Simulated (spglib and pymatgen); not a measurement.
# LuZnPt: one structure

```
CELL_PARAMETERS angstrom
      6.82773     0.00000     0.00000
      0.00000     3.98205     0.00000
      0.00000     0.00000     8.12489
ATOMIC_POSITIONS crystal
  Lu 0.04968 0.25000 0.68285
  Lu 0.95032 0.75000 0.31715
  Lu 0.45032 0.75000 0.18285
  Lu 0.54968 0.25000 0.81715
  Zn 0.12987 0.25000 0.06223
  Zn 0.87013 0.75000 0.93777
  Zn 0.37013 0.75000 0.56223
  Zn 0.62987 0.25000 0.43777
  Pt 0.24450 0.25000 0.37386
  Pt 0.75550 0.75000 0.62614
  Pt 0.25550 0.75000 0.87386
  Pt 0.74450 0.25000 0.12614
```

Problem. Convert this structure to an XYZ file.

Solution. 
```xyz
12
Lattice="6.8277 0.0000 0.0000 0.0000 3.9821 0.0000 0.0000 0.0000 8.1249" Properties=species:S:1:pos:R:3 pbc="T T T"
Lu     0.3392     0.9955     5.5481
Lu     6.4885     2.9865     2.5768
Lu     3.0747     2.9865     1.4856
Lu     3.7531     0.9955     6.6393
Zn     0.8867     0.9955     0.5056
Zn     5.9410     2.9865     7.6193
Zn     2.5271     2.9865     4.5681
Zn     4.3006     0.9955     3.5568
Pt     1.6694     0.9955     3.0376
Pt     5.1584     2.9865     5.0873
Pt     1.7445     2.9865     7.1000
Pt     5.0832     0.9955     1.0249
```

Coordinates from mp-1210625 of the Materials Project (computed, not measured). (spglib and pymatgen; tolerance 0.01 Å.)
